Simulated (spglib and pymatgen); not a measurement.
Space group C2/c (No. 15); a = 6.779 Å, b = 7.811 Å, c = 14.316 Å, α = 90.00°, β = 95.70°, γ = 90.00°

```json
[
 {"atom": "Sb", "site": "4b", "symmetry": "-1", "x": "0.0000", "y": "0.5000", "z": "0.0000"},
 {"atom": "H", "site": "8f", "symmetry": "1", "x": "0.0420", "y": "0.0444", "z": "0.1065"},
 {"atom": "H", "site": "8f", "symmetry": "1", "x": "0.3006", "y": "0.2035", "z": "0.3031"},
 {"atom": "P", "site": "4e", "symmetry": "2", "x": "0.0000", "y": "0.1250", "z": "0.2500"},
 {"atom": "O", "site": "8f", "symmetry": "1", "x": "0.0099", "y": "0.0027", "z": "0.6670"},
 {"atom": "O", "site": "8f", "symmetry": "1", "x": "0.1795", "y": "0.2486", "z": "0.2660"},
 {"atom": "F", "site": "8f", "symmetry": "1", "x": "0.0175", "y": "0.6068", "z": "0.1232"},
 {"atom": "F", "site": "8f", "symmetry": "1", "x": "0.0890", "y": "0.2890", "z": "0.0575"},
 {"atom": "F", "site": "8f", "symmetry": "1", "x": "0.2307", "y": "0.0616", "z": "0.5140"}
]
```

Primitive lattice vectors (Å):
```
 3.3896  -3.9054   0.0000
 3.3896   3.9054   0.0000
-1.4208   0.0000  14.2454
```

**Question.** Compute the reciprocal basis b1, b2, b3 (a_i·b_j = 2π δ_ij).

**Answer.** rows in 1/Å:
```
 0.9268  -0.8044   0.0924
 0.9268   0.8044   0.0924
 0.0000   0.0000   0.4411
```

Zone volume 0.6577 Å⁻³.

**Question.** How many irreducible k-points remain of a Γ-centred 9×9×3 mesh, with time reversal?

**Answer.** 70 of 243.

The structure is the DFT-relaxed one (GGA, GGA+U or r2SCAN) of Materials Project entry mp-973330. Worked out with spglib and pymatgen to 0.01 Å.
